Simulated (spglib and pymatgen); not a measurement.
A powder of PrAsO₄ is tetragonal.

Simulated powder pattern, Co Kα, λ = 1.79026 Å (kinematic, ideal powder, no thermal factors, no anomalous dispersion; the 18 strongest lines at most, above 1 %, up to 2θ = 90°):

| 2θ (°) | I/Imax (%) |
|---|---|
| 21.18 | 10 |
| 28.24 | 100 |
| 35.57 | 2.4 |
| 37.88 | 72 |
| 40.36 | 23 |
| 43.13 | 2.6 |
| 46.02 | 7.1 |
| 50.95 | 4.4 |
| 54.87 | 5.7 |
| 56.55 | 57 |
| 58.40 | 15 |
| 66.11 | 13 |
| 66.73 | 3.1 |
| 71.75 | 17 |
| 73.98 | 12 |
| 80.96 | 11 |
| 85.69 | 15 |
| 87.25 | 3.7 |

Question: Index the lines and give the lattice centring and cell parameters.

Answer: Centring I, a = b = 7.339 Å, c = 6.510 Å, α = β = γ = 90.00°. Lines: 21.18° (101), 28.24° (200), 35.57° (211), 37.88° (112), 40.36° (220), 43.13° (202), 46.02° (301), 50.95° (103), 54.87° (321), 56.55° (312), 58.40° (400), 66.11° (420), 66.73° (004), 71.75° (332), 73.98° (204), 80.96° (224), 85.69° (512), 87.25° (440). The structure behind the pattern has space group I4₁/amd, origin choice 1 (No. 141); the lines alone need not fix it.

The structure is the DFT-relaxed one (GGA, GGA+U or r2SCAN) of Materials Project entry mp-768863. Worked out with spglib and pymatgen to 0.01 Å.
